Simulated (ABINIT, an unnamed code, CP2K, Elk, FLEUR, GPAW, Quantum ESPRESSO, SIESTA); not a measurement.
Rb2Te5 (C2/m, 7 atoms in the cell) computed with different codes at matched settings

Self-consistent single point.

```yaml
crystal:
  lattice:
    - [5.86799, -4.63622, 0.00000]
    - [5.86799, 4.63622, 0.00000]
    - [-2.63386, 0.00000, 5.17721]
  atoms:
    - { symbol: Rb, position: [0.31837, 0.31837, 0.64140] }
    - { symbol: Rb, position: [0.68163, 0.68163, 0.35860] }
    - { symbol: Te, position: [0.00000, 0.00000, 0.00000] }
    - { symbol: Te, position: [0.85460, 0.32992, 0.75896] }
    - { symbol: Te, position: [0.14540, 0.67008, 0.24104] }
    - { symbol: Te, position: [0.67008, 0.14540, 0.24104] }
    - { symbol: Te, position: [0.32992, 0.85460, 0.75896] }
```

All programs got the same cell, k-point mesh and kind of occupations (in the unnamed code's words: kpoints.mp_grid.grid = 2 2 3; scf.occupations.method = fermi_dirac; scf.occupations.width = 0.05 eV); potentials, basis and cutoffs are each program's usual ones.

```
code                                                                                                                                 model  pressure (GPa)  largest force (eV/Å)  gap on the mesh (eV)  k-points           cutoff
----------------  ------------------------------------------------------------------------------------------------------------------------  --------------  --------------------  --------------------  --------  ---------------
CP2K                                                  LDA (Pade form), GPW, DZVP-MOLOPT-SR-GTH basis, GTH-PADE potentials (GTH_POTENTIALS)           -1.36                 0.235                 0.480         8      grid 500 Ry
ABINIT                                                                                                  LDA (PW92), PAW (JTH v2.0 LDA PAW)           -1.88                 0.198                 0.486         6            20 Ha
GPAW                                                                         LDA (Perdew-Wang 92), GPAW PAW datasets LDA (gpaw-data 1.0.1)           -2.14                 0.143                 0.490         6           600 eV
unnamed                                                                                        LDA (PW92), default PAW files made with PBE           -1.99                 0.140                 0.499         6           420 eV
Elk                                  LDA (PW92), all-electron FP-LAPW, Elk's shipped species files, APW+lo basis with extra local orbitals               –                     –                 0.502         6       rgkmax 7.5
FLEUR                                                         LDA (Perdew-Zunger), all-electron FLAPW (FLEUR), scalar-relativistic valence               –                 0.147                 0.500         6  Kmax 4.1 1/bohr
Quantum ESPRESSO                                                                       LDA (PZ), GBRV 1.5 ultrasoft (LDA) pseudopotentials           -1.93                 0.214                 0.489         6            40 Ry
SIESTA            LDA PW92, numerical atomic orbitals DZP, PseudoDojo LDA standard norm-conserving potentials (rewritten from UPF to PSML)           -1.29                 0.701                 0.504         8      grid 350 Ry
```

Size of the force on each atom (eV/Å): Sizes of forces hide their directions.

| code | Rb1 | Rb2 | Te3 | Te4 | Te5 | Te6 | Te7 |
|---|---|---|---|---|---|---|---|
| CP2K | 0.046 | 0.046 | 0.000 | 0.235 | 0.235 | 0.235 | 0.235 |
| ABINIT | 0.030 | 0.030 | 0.000 | 0.198 | 0.198 | 0.198 | 0.198 |
| GPAW | 0.027 | 0.027 | 0.000 | 0.143 | 0.143 | 0.143 | 0.143 |
| unnamed code | 0.026 | 0.026 | 0.000 | 0.140 | 0.140 | 0.140 | 0.140 |
| FLEUR | 0.026 | 0.026 | 0.000 | 0.147 | 0.147 | 0.147 | 0.147 |
| Quantum ESPRESSO | 0.030 | 0.030 | 0.000 | 0.214 | 0.214 | 0.214 | 0.214 |
| SIESTA | 0.038 | 0.038 | 0.000 | 0.701 | 0.701 | 0.701 | 0.701 |

A dash marks a value that a program does not give, or that is left out as unsure.

Gaps are read on the mesh. Another mesh or the band path gives a smaller gap, so these values are not converged in the mesh.

The spread over the programs that give each value: pressure within 0.85 GPa; largest force within 0.561 eV/Å; gap on the mesh within 0.024 eV.

The starting cell comes from a database of computed structures (which also holds hypothetical and non-ambient phases and stackings), without a prior relaxation at this level. On the unnamed code's run: Spin-orbit coupling is off. Another mesh or the band path of this cell gives a smaller gap, so this value is not converged in the mesh.

Task: Why do the programs differ, and what cannot be compared?

Result: Differences of this kind can come from the potentials, where these differ, and from what each basis and cutoff leave unconverged. The valence holds different numbers of electrons (CP2K 48, ABINIT 48, GPAW 48, the unnamed code 98, FLEUR 98, Quantum ESPRESSO 48, SIESTA 98). The zero of total energies and Fermi levels follows the potentials and each program's conventions, so they are not compared here. CP2K and SIESTA use small atom-centred bases, whose incompleteness enters pressures, forces and empty levels differently from a plane-wave cutoff. Elk and FLEUR treat all electrons, but the usual bases taken here (sphere radii, linearisation, local orbitals, empty states) were not tested for convergence, so the values are no reference for the others. The unnamed code's pressure is given at a fixed set of plane waves, as the other plane-wave codes print theirs. The same LDA comes in different parametrisations, which differ slightly. The programs reduce the same mesh by symmetry to different extents, which changes the work and not the result. In the force vectors, CP2K (by 0.128), GPAW (by 0.082) and SIESTA (by 0.595) lie more than 0.08 eV/Å from the median of the plane-wave programs.

Keys are those of the unnamed code.
